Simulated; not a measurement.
**How a calculation on LaPt₃ (P1, 4 atoms in the cell) responds to its settings**

```yaml
crystal:
  lattice:
    - [4.40497, 0.00000, 0.00000]
    - [0.00000, 4.40497, 0.00000]
    - [0.00000, 0.00000, 4.40497]
  atoms:
    - { symbol: Pt, position: [0.00121, 0.49922, 0.49926] }
    - { symbol: Pt, position: [0.49644, 0.49682, 0.99857] }
    - { symbol: Pt, position: [0.49619, 0.00509, 0.49914] }
    - { symbol: La, position: [0.00617, 0.99888, 0.00303] }
```

Base run A: r2SCAN, harder PAW files (source: dft) made with PBE run with an electronic-structure code, self-consistent single point.

Its settings: basis.ecutwfc = 730 eV; kpoints.mp_grid.grid = 4 4 4; hamiltonian.xc = r2scan; hamiltonian.pseudopotentials = {kind: paw, source: dft}; scf.occupations.method = gaussian; scf.occupations.width = 0.2 eV.

The starting cell was generated: these elements placed on a structure prototype, without a prior relaxation; it need not be a known phase or ordering of this composition. Its atoms were displaced at random. Spin polarisation is off. In the base run, with a pressure of about -14 GPa the cell is away from its equilibrium volume at this level. The program's pressure includes its estimate of the finite-basis (Pulay) stress. Without a gap this mesh is coarse (it stands for a supercell whose shortest vector is 18 Å).

ΔF is the free energy per atom less that of run A. 

The first pressure column holds the program's estimate of the finite-basis (Pulay) stress, which hides part of the cutoff error; the other is without it.

In some runs the Pulay estimate is large (up to 4 GPa), a sign of a cutoff far from converged.

Run A gave: pressure (GPa) -14.35; largest force (eV/Å) 0.221; pressure at a fixed set of plane waves (GPa) -14.36.

Runs:
- B: lattice scaled by 0.97
- C: lattice scaled by 0.97; basis.ecutwfc: 730 eV → 440 eV
- D: lattice scaled by 0.985
- E: lattice scaled by 0.985; basis.ecutwfc: 730 eV → 440 eV
- F: lattice scaled by 1.015
- G: lattice scaled by 1.015; basis.ecutwfc: 730 eV → 440 eV
- H: lattice scaled by 1.03
- I: lattice scaled by 1.03; basis.ecutwfc: 730 eV → 440 eV
- J: basis.ecutwfc: 730 eV → 440 eV

What does run C change against A?

The free energy goes down by 69.3 meV/atom, the pressure goes from -14.35 to -5.44 GPa and the largest force goes from 0.221 to 0.338 eV/Å.

What does run B change against A?

The free energy goes down by 120 meV/atom, the pressure goes from -14.35 to -5.33 GPa and the largest force goes from 0.221 to 0.340 eV/Å.

What does run F change against A?

The free energy rises by 96.9 meV/atom, the pressure goes from -14.35 to -17.29 GPa and the largest force goes from 0.221 to 0.170 eV/Å.

| run | ΔF (meV/atom) | pressure (GPa) | largest force (eV/Å) | pressure at a fixed set of plane waves (GPa) |
|---|---|---|---|---|
| A | 0.00 | -14.35 | 0.221 | -14.36 |
| B | -119.9 | -5.33 | 0.340 | -5.34 |
| C | -69.3 | -5.44 | 0.338 | -9.72 |
| D | -73.9 | -10.45 | 0.277 | -10.46 |
| E | -21.4 | -10.56 | 0.275 | -14.78 |
| F | 96.9 | -17.29 | 0.170 | -17.30 |
| G | 150.2 | -17.29 | 0.168 | -21.29 |
| H | 212.5 | -19.43 | 0.124 | -19.44 |
| I | 266.4 | -19.39 | 0.123 | -23.29 |
| J | 53.3 | -14.39 | 0.219 | -18.54 |

Keys are those of the program.
